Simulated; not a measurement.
Job for the program: R-PBE/def2-TZVPP on C4H8O (SMILES C1CCOC1).

Input for the program:
```yaml
crystal:
  periodic: [false, false, false]
  atoms:
    - {symbol: C, position_ang: [-0.97109635, 0.51982919, -0.13277190]}
    - {symbol: C, position_ang: [0.51126639, 0.96354264, -0.20593955]}
    - {symbol: C, position_ang: [1.28743595, -0.33373959, 0.07097798]}
    - {symbol: O, position_ang: [0.40503146, -1.39078295, -0.28426834]}
    - {symbol: C, position_ang: [-0.88092296, -0.98528320, 0.16788793]}
    - {symbol: H, position_ang: [-1.47250266, 0.69408457, -1.08419456]}
    - {symbol: H, position_ang: [-1.52911507, 1.05103596, 0.63805097]}
    - {symbol: H, position_ang: [0.75232819, 1.74018461, 0.51962862]}
    - {symbol: H, position_ang: [0.74863856, 1.35004374, -1.19655828]}
    - {symbol: H, position_ang: [2.19518026, -0.44169854, -0.52086591]}
    - {symbol: H, position_ang: [1.55154534, -0.40888492, 1.13505546]}
    - {symbol: H, position_ang: [-1.62428287, -1.58627860, -0.35379311]}
    - {symbol: H, position_ang: [-0.97350623, -1.17205292, 1.24679068]}
basis:
  gaussian:
    orbitals: def2-TZVPP
hamiltonian:
  xc: {name: PBE}
scf: {lower_state_search: off}
```

Task: What total energy does the run end on?

Result: -232.2406 hartree.
